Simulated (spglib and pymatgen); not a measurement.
The cell below is in an arbitrary setting: basis, origin, orientation and order of atoms are not standard.

```
In5B4Ir9
1.0
    4.54444    -2.06484    -2.55903
    0.70641     2.61304    11.44140
    0.85262    -5.54174    -0.16200
B In Ir
4 5 9
Cartesian
  3.47389  -0.17610   4.21213
  0.72845  -0.64676   5.86416
  5.01522  -0.01518   6.81946
  2.26979  -0.48585   8.47149
  3.29818  -3.10188   6.26080
  4.39212  -5.52696  -2.13511
  1.49782  -3.28984   3.21530
  1.61913  -0.36974   1.07461
  3.41813  -2.90525   0.16761
  3.78393  -1.43155   2.55488
  2.13627   0.93572  10.01413
  4.01339  -4.23617   2.59233
  1.44385  -0.61468   3.88781
  4.34064  -0.31224   8.78804
  2.36574  -1.86890  10.05158
  5.47237  -4.08976   5.03648
  0.67928   0.77640   7.56961
  2.89026  -0.45055   6.33830
```

Q: Reduce this cell to its standard setting and name the space group.

A: Hexagonal, point group -6m2, Pearson symbol hP18; the primitive cell holds 18 atoms. Sites, in one of the equivalent choices of origin:

Space group P-62m (No. 189); a = b = 5.609 Å, c = 10.333 Å, α = β = 90.00°, γ = 120.00°

| atom | site | symmetry | x | y | z |
|---|---|---|---|---|---|
| In | 1a | -62m | 0.0000 | 0.0000 | 0.0000 |
| In | 2d | -6.. | 0.3333 | 0.6667 | 0.5000 |
| In | 2e | 3.m | 0.0000 | 0.0000 | 0.3429 |
| B | 4h | 3.. | 0.3333 | 0.6667 | 0.1468 |
| Ir | 6i | ..m | 0.5239 | 0.5239 | 0.2758 |
| Ir | 3f | m2m | 0.0000 | 0.4784 | 0.0000 |

Coordinates from mp-570692 of the Materials Project (computed, not measured). Worked out with spglib and pymatgen to 0.01 Å.
